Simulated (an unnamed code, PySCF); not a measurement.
Potential energy curve for BrF, singlet.

Computed with: RKS-PBE = restricted PBE/cc-pVTZ (unnamed code); UKS-PBE = unnamed code with unrestricted PBE/cc-pVTZ; RKS-TPSSh = restricted TPSSh/cc-pVTZ in PySCF; MRCISD+Q = FIC MRCISD+Q on CASSCF(14,8)/cc-pVTZ, cores with 3d frozen run with the unnamed code.

Energies relative to the lowest point of each curve near equilibrium, in mEh; the last columns give the difference from MRCISD+Q:

```csv
R / Å,RKS-PBE,UKS-PBE,RKS-TPSSh,MRCISD+Q,RKS-PBE − MRCISD+Q,UKS-PBE − MRCISD+Q,RKS-TPSSh − MRCISD+Q
1.31,263.1,263.1,255.5,254.3,8.7,8.7,1.2
1.38,162.2,162.2,156.0,154.6,7.6,7.6,1.3
1.51,56.1,56.1,52.1,51.2,4.9,4.9,1.0
1.57,30.1,30.1,27.2,26.5,3.6,3.6,0.7
1.62,15.9,15.9,13.7,13.3,2.5,2.5,0.4
1.71,2.3,2.3,1.7,1.6,0.7,0.7,0.1
1.75,0.0,0.0,0.0,0.0,0.0,0.0,0.0
1.84,0.6,0.6,1.9,1.9,-1.3,-1.3,0.0
1.86,1.5,1.5,3.2,3.1,-1.6,-1.6,0.1
1.91,4.9,4.9,7.3,6.9,-2.1,-2.1,0.4
2.05,19.2,19.2,23.5,21.6,-2.4,-2.4,1.9
2.16,32.9,32.9,38.7,34.4,-1.5,-1.5,4.3
2.38,60.9,58.1,69.2,56.7,4.2,1.3,12.5
2.60,85.5,76.9,96.1,71.5,14.1,5.5,24.6
2.91,112.0,94.8,125.0,81.7,30.4,13.1,43.3
3.13,125.5,101.1,139.6,84.7,40.7,16.4,54.9
3.55,141.9,106.8,157.8,86.8,55.2,20.1,71.0
3.87,149.2,109.1,165.8,87.2,62.0,22.0,78.6
4.31,154.8,110.9,172.2,87.3,67.5,23.7,85.0
4.68,157.3,111.8,175.3,87.3,70.0,24.5,88.1
5.31,159.4,112.3,178.2,87.3,72.1,25.1,90.9
6.13,160.3,112.5,179.9,87.2,73.1,25.3,92.6
7.01,160.7,112.6,180.8,87.2,73.5,25.4,93.6
```

RKS-PBE is furthest from MRCISD+Q at 7.01 (73.5 mEh, above); its mean absolute difference over the points is 26.1 mEh.

UKS-PBE is furthest from MRCISD+Q at 7.01 (25.4 mEh, above); its mean absolute difference over the points is 10.4 mEh.

RKS-TPSSh is furthest from MRCISD+Q at 7.01 (93.6 mEh, above); its mean absolute difference over the points is 32.5 mEh.

The restricted form behind RKS-PBE, RKS-TPSSh keeps the bonding electrons paired and can't separate into open-shell fragments. The unrestricted determinant behind UKS-PBE is spin-contaminated at 2.38 to 7.01 Å (<S²> up to 1.0, against 0.00 for a pure singlet). At the longest distance RKS-TPSSh leaves fractional charges on the fragments, a sign of delocalisation error or of the restricted form.
